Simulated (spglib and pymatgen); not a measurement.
# MoSeS in P-3m1

Space group P-3m1 (No. 164); a = 3.253 Å, b = 3.253 Å, c = 13.617 Å, α = 90.00°, β = 90.00°, γ = 120.00°

```csv
atom,site,symmetry,x,y,z
Mo,2c,3m.,0.0000,0.0000,0.2591
Se,2d,3m.,0.3333,0.6667,0.1351
S,2d,3m.,0.3333,0.6667,0.3706
```

The cell is strained by -2 % along [001]; perpendicular directions and fractional coordinates are kept.

Question: Give the symmetry of the changed crystal and its independent sites.

Answer: Trigonal, point group -3m (order 12, from 12), Pearson symbol hP6. (No energy is implied.) Sites in one of the equivalent settings:

Space group P-3m1 (No. 164); a = b = 3.253 Å, c = 13.345 Å, α = β = 90.00°, γ = 120.00°

```tsv
atom	site	symmetry	x	y	z
Mo	2c	3m.	0.0000	0.0000	0.2591
Se	2d	3m.	0.3333	0.6667	0.1351
S	2d	3m.	0.3333	0.6667	0.3706
```

The structure is the DFT-relaxed one (GGA, GGA+U or r2SCAN) of Materials Project entry mp-1221404. Analysis: spglib and pymatgen, 0.01 Å.
